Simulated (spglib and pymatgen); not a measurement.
## Ba2Y(CuO2)3 in P4/mmm

Space group P4/mmm (No. 123); a = b = 3.8906 Å, c = 12.1230 Å, α = β = γ = 90.00°

```json
[
 {"atom": "Ba", "site": "2h", "symmetry": "4mm", "x": "0.5000", "y": "0.5000", "z": "0.1971"},
 {"atom": "Y", "site": "1d", "symmetry": "4/mmm", "x": "0.5000", "y": "0.5000", "z": "0.5000"},
 {"atom": "Cu", "site": "2g", "symmetry": "4mm", "x": "0.0000", "y": "0.0000", "z": "0.3681"},
 {"atom": "Cu", "site": "1a", "symmetry": "4/mmm", "x": "0.0000", "y": "0.0000", "z": "0.0000"},
 {"atom": "O", "site": "4i", "symmetry": "2mm.", "x": "0.0000", "y": "0.5000", "z": "0.3791"},
 {"atom": "O", "site": "2g", "symmetry": "4mm", "x": "0.0000", "y": "0.0000", "z": "0.1493"}
]
```

Question: How many optical modes are there at Γ, of which symmetry, and which show in IR and Raman spectra?

Answer: Point group 4/mmm, 12 atoms in the primitive cell, 36 modes. Γ = 4A1g + B1g + 5Eg + 6A2u + B2u + 7Eu. Acoustic: A2u + Eu. IR active: 5A2u + 6Eu. Raman active: 4A1g + B1g + 5Eg. Silent: B2u. (Labels as in phonopy's character tables, standard setting.)

Question: Which tensor components does the point group allow?

Answer: 
| Item | Result |
|---|---|
| Point group | 4/mmm |
| Centre of inversion | yes |
| Chiral (Sohncke) group | no |
| Spontaneous polarisation | forbidden |
| Dielectric tensor | 2 independent; non-zero ε11, ε22, ε33 |
| Piezoelectric tensor | all zero |
| Elastic tensor | 6 independent; non-zero C11, C12, C13, C22, C23, C33, C44, C55, C66 |

(Cartesian frame: a along x, b in the xy plane; Voigt indices.)

Coordinates from mp-22215 of the Materials Project (computed, not measured). (spglib and pymatgen; tolerance 0.01 Å.)
